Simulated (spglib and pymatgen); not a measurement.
TiFeAs structure problem

An unreduced description of a crystal follows.

```yaml
crystal:
  lattice:
    - [3.22023, -5.57760, 0.00000]
    - [-6.44046, 0.00000, -3.45931]
    - [6.44046, 0.00000, 0.00000]
  atoms:
    - { symbol: As, position: [0.01258, 0.27131, 0.14856] }
    - { symbol: As, position: [0.67924, 0.77131, 0.31523] }
    - { symbol: As, position: [0.34591, 0.77131, 0.98190] }
    - { symbol: Fe, position: [0.26942, 0.77131, 0.64856] }
    - { symbol: Fe, position: [0.75574, 0.77131, 0.90540] }
    - { symbol: Fe, position: [0.01258, 0.77131, 0.39172] }
    - { symbol: Ti, position: [0.01258, 0.27131, 0.55527] }
    - { symbol: Ti, position: [0.41929, 0.27131, 0.74185] }
    - { symbol: Ti, position: [0.60587, 0.27131, 0.14856] }
```

Task: What is the symmetry of this crystal? Give space group, standard cell and sites.

Result: Hexagonal, point group -6m2, Pearson symbol hP9; the primitive cell holds 9 atoms. Sites, in one of the equivalent choices of origin:

Space group P-62m (No. 189); a = b = 6.440 Å, c = 3.459 Å, α = β = 90.00°, γ = 120.00°

```json
[
 {"atom": "Ti", "site": "3g", "symmetry": "m2m", "x": "0.5933", "y": "0.5933", "z": "0.5000"},
 {"atom": "Fe", "site": "3f", "symmetry": "m2m", "x": "0.2568", "y": "0.2568", "z": "0.0000"},
 {"atom": "As", "site": "2c", "symmetry": "-6..", "x": "0.3333", "y": "0.6667", "z": "0.0000"},
 {"atom": "As", "site": "1b", "symmetry": "-62m", "x": "0.0000", "y": "0.0000", "z": "0.5000"}
]
```

Structure: Materials Project mp-1095148, relaxed with DFT. Worked out with spglib and pymatgen to 0.01 Å.
